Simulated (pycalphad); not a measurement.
An equivalent pycalphad script:

```python
from pycalphad import Database, equilibrium, calculate, variables as v
import numpy as np
db = Database('COST507.tdb')
comps = ['ZN', 'CU', 'VA']
phases = ['BCC_B2', 'CUZN_GAMMA', 'FCC_A1', 'HCP_A3', 'HCP_ZN', 'LIQUID']
eq = equilibrium(db, comps, phases, {v.X('CU'): 0.0042, v.T: np.arange(850, 299, -25), v.P: 101325, v.N: 1}, output=['HM', 'SM'])
```

Computed with pycalphad from the COST 507 light-alloy database (1999), at 1 atm. The database dates from 1999; later assessments differ in places, in temperatures and in the compounds included. Amounts are mole fractions of atoms. Kinetics are ignored, which matters at the lower temperatures.

Results at three of the temperatures:

```
T = 775.00 K, P = 101325 Pa, N = 1 mol of atoms
G = -40392 J/mol, H = 20563 J/mol, S = 78.65 J/(mol K)  (SER reference)
chemical potentials (J/mol): Zn -40195, Cu -87002
phase             fraction      x(Zn)      x(Cu)
LIQUID              1.0000     0.9958     0.0042
```

```
T = 500.00 K, P = 101325 Pa, N = 1 mol of atoms
G = -22459 J/mol, H = 5251 J/mol, S = 55.42 J/(mol K)  (SER reference)
chemical potentials (J/mol): Zn -22302, Cu -59703
phase             fraction      x(Zn)      x(Cu)
HCP_ZN              1.0000     0.9958     0.0042
```

```
T = 350.00 K, P = 101325 Pa, N = 1 mol of atoms
G = -14823 J/mol, H = 1233 J/mol, S = 45.88 J/(mol K)  (SER reference)
chemical potentials (J/mol): Zn -14685, Cu -47680
phase             fraction      x(Zn)      x(Cu)
HCP_ZN              0.9835     0.9983     0.0017
HCP_A3              0.0165     0.8491     0.1509
```

Changes of the phase set, refined by bisection:

```json
[
 {"T (K)": "693.2", "phases above": "LIQUID", "phases below": "HCP_ZN + LIQUID"},
 {"T (K)": "693.1", "phases above": "HCP_ZN + LIQUID", "phases below": "HCP_ZN"},
 {"T (K)": "427.0", "phases above": "HCP_ZN", "phases below": "HCP_A3 + HCP_ZN"}
]
```

HCP_A3 is hcp; HCP_ZN is hcp (Zn). In Cu-Zn the hcp model also describes the ε phase near CuZn₄.
